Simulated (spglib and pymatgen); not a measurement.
A powder of Sr$_{2}$LiOsO$_{6}$ is cubic.

Simulated powder pattern, Fe Kα, λ = 1.93735 Å (kinematic, ideal powder, no thermal factors, no anomalous dispersion; the 18 strongest lines at most, above 1 %, up to 2θ = 90°):

| 2θ (°) | I/Imax (%) |
|---|---|
| 24.42 | 73 |
| 28.28 | 2.9 |
| 40.42 | 100 |
| 47.79 | 37 |
| 50.06 | 1.9 |
| 58.49 | 33 |
| 64.33 | 15 |
| 66.21 | 1.1 |
| 73.50 | 39 |
| 78.78 | 14 |
| 87.40 | 22 |

Problem. Assign Miller indices and find the cell.

Solution. With 1/d² = (h² + k² + l²)/a², the values of sin²θ stand in the ratios 3 : 4 : 8 : 11 : 12 : 16 : 19 : 20 : 24 : 27 : 32. Centring F, a = b = c = 7.9315 Å, α = β = γ = 90.00°. Lines: 24.42° (111), 28.28° (200), 40.42° (220), 47.79° (311), 50.06° (222), 58.49° (400), 64.33° (331), 66.21° (420), 73.50° (422), 78.78° (511)+(333), 87.40° (440). The structure behind the pattern has space group Fm-3m (No. 225); the lines alone need not fix it.

Coordinates from mp-1205568 of the Materials Project (computed, not measured). By spglib and pymatgen, symprec 0.01 Å.
